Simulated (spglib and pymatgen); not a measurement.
Dy₃Se₃N structure problem

Space group Pnma (No. 62); a = 12.5196 Å, b = 3.9325 Å, c = 13.1645 Å, α = β = γ = 90.00°

```csv
atom,site,symmetry,x,y,z
Dy,4c,.m.,0.2008,0.2500,0.8566
Dy,4c,.m.,0.0444,0.2500,0.1498
Dy,4c,.m.,0.0603,0.2500,0.6339
Se,4c,.m.,0.0979,0.2500,0.3990
Se,4c,.m.,0.3709,0.2500,0.4929
Se,4c,.m.,0.2775,0.2500,0.1872
N,4c,.m.,0.0340,0.2500,0.7967
```

Question: List the strongest reflections for Mo Kα radiation (λ = 0.71073 Å).

Answer: Simulated powder pattern, Mo Kα, λ = 0.71073 Å (kinematic, ideal powder, no thermal factors, no anomalous dispersion; the 30 strongest lines at most, above 1 %, up to 2θ = 45°):

```csv
2θ (°),I/Imax (%),hkl
7.21,11,(201)
11.57,31,(302)
12.25,39,(210)
12.40,47,(004)
12.52,32,(112)
13.40,15,(401)
14.32,49,(113)
14.44,13,(402)
14.60,37,(311)
15.56,70,(312)
15.86,9.7,(105)
16.69,20,(410)
17.47,100,(214)+(502)
18.64,13,(006)
18.81,11,(503)
18.94,10,(314)
20.82,39,(020)
21.09,13,(306)
22.23,22,(610)
23.55,12,(316)
23.89,10,(322)
24.31,17,(024)
25.53,13,(614)
27.31,15,(522)
29.17,12,(616)
29.81,9.6,(326)
32.08,16,(912)
33.66,9.9,(618)+(724)
34.59,10,(234)
36.08,9.5,(824)
```

Structure: Materials Project mp-567391, relaxed with DFT. Analysis: spglib and pymatgen, 0.01 Å.
